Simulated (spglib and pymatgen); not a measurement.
Simulated powder pattern, Cu Kα1, λ = 1.54056 Å (kinematic, ideal powder, no thermal factors, no anomalous dispersion; the 14 strongest lines at most, above 1 %, up to 2θ = 90°):

| 2θ (°) | I/Imax (%) |
|---|---|
| 24.98 | 55 |
| 33.03 | 8.8 |
| 36.46 | 59 |
| 37.28 | 17 |
| 38.06 | 100 |
| 47.41 | 38 |
| 53.13 | 19 |
| 54.32 | 15 |
| 61.25 | 26 |
| 61.80 | 15 |
| 67.75 | 19 |
| 69.30 | 12 |
| 73.93 | 14 |
| 81.90 | 20 |

Question: To which candidate does the pattern belong?
A. Er(SiRu)2, I4/mmm (No. 139), a = b = 4.1539 Å, c = 9.4600 Å, α = β = γ = 90.00°
B. ErCoSi, Pnma (No. 62), a = 6.7904 Å, b = 4.1320 Å, c = 6.8354 Å, α = β = γ = 90.00°
C. ErCoSi2, Cmcm (No. 63), a = 3.9698 Å, b = 16.1834 Å, c = 3.9177 Å, α = β = γ = 90.00°
D. Er(CoSi)2, I4/mmm (No. 139), a = b = 3.8321 Å, c = 9.6403 Å, α = β = γ = 90.00°

Answer: D, Er(CoSi)2, I4/mmm (No. 139), a = b = 3.8321 Å, c = 9.6403 Å, α = β = γ = 90.00°

Other candidates: ErCoSi2, DFT-relaxed, Materials Project mp-3128; ErCoSi, DFT-relaxed, Materials Project mp-1102621; Er(SiRu)2, DFT-relaxed, Materials Project mp-5022.

Structure: Materials Project mp-3239, relaxed with DFT. (spglib and pymatgen; tolerance 0.01 Å.)
